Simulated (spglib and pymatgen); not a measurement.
```cif
data_Cu5La2Ni5
_chemical_formula_sum 'La2 Cu5 Ni5'
_space_group_name_H-M_alt 'Pmmm'
_space_group_IT_number 47
_space_group_name_Hall '-P 2 2'
_cell_length_a 3.93800
_cell_length_b 5.08102
_cell_length_c 8.74413
_cell_angle_alpha 90.000
_cell_angle_beta 90.000
_cell_angle_gamma 90.000
loop_
_atom_site_label
_atom_site_type_symbol
_atom_site_symmetry_multiplicity
_atom_site_Wyckoff_symbol
_atom_site_fract_x
_atom_site_fract_y
_atom_site_fract_z
_atom_site_occupancy
La1 La 1 e 0.00000 0.50000 0.00000 1
La2 La 1 c 0.00000 0.00000 0.50000 1
Cu1 Cu 2 r 0.00000 0.50000 0.32953 1
Cu2 Cu 2 q 0.00000 0.00000 0.16647 1
Cu3 Cu 1 h 0.50000 0.50000 0.50000 1
Ni1 Ni 1 b 0.50000 0.00000 0.00000 1
Ni2 Ni 4 v 0.50000 0.24894 0.24907 1
```

Task: How many optical modes are there at Γ, of which symmetry, and which show in IR and Raman spectra?

Result: Point group mmm, 12 atoms in the primitive cell, 36 modes. Γ = 4Ag + B1g + 3B2g + 4B3g + Au + 8B1u + 8B2u + 7B3u. Acoustic: B1u + B2u + B3u. IR active: 7B1u + 7B2u + 6B3u. Raman active: 4Ag + B1g + 3B2g + 4B3g. Silent: Au. (Labels as in phonopy's character tables, standard setting.)

Coordinates from mp-1223292 of the Materials Project (computed, not measured). Analysis: spglib and pymatgen, 0.01 Å.
